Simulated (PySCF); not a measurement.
Gas-phase reaction: 2 HPO2 = PO2 + PH2 + O2

Computed with PySCF and rigid-rotor harmonic-oscillator thermochemistry at 1 bar. † marks an energy on the PBE0/def2-TZVP geometry and frequencies. MP2 and CCSD(T) freeze the core. Open shells (unrestricted): PO2 (multiplicity 2), PH2 (multiplicity 2), O2 (multiplicity 3); the rest are closed-shell singlets. B3LYP is the form with VWN-RPA correlation. HPO2, PH2: computed as isolated molecules; such fragments, hydroxides, amides, oligomers or adducts are transient or little studied in the gas. MP2 isn't extrapolated to the basis-set limit. CCSD(T) isn't extrapolated to the basis-set limit.

MP2/def2-TZVPP† gives ΔH°(298 K) = 774 kJ.

### Question
What do B3LYP/def2-TZVP†, MP2/def2-SVP†, CCSD(T)/def2-TZVPP† give?

### Answer
B3LYP/def2-TZVP†: 699 kJ; MP2/def2-SVP†: 674 kJ; CCSD(T)/def2-TZVPP†: 737 kJ. For scale, ΔH°(298 K) is 774 kJ at this level, 763 kJ at ωB97M-V/def2-TZVP†, and runs from 550 to 1064 kJ over the 20 levels computed.
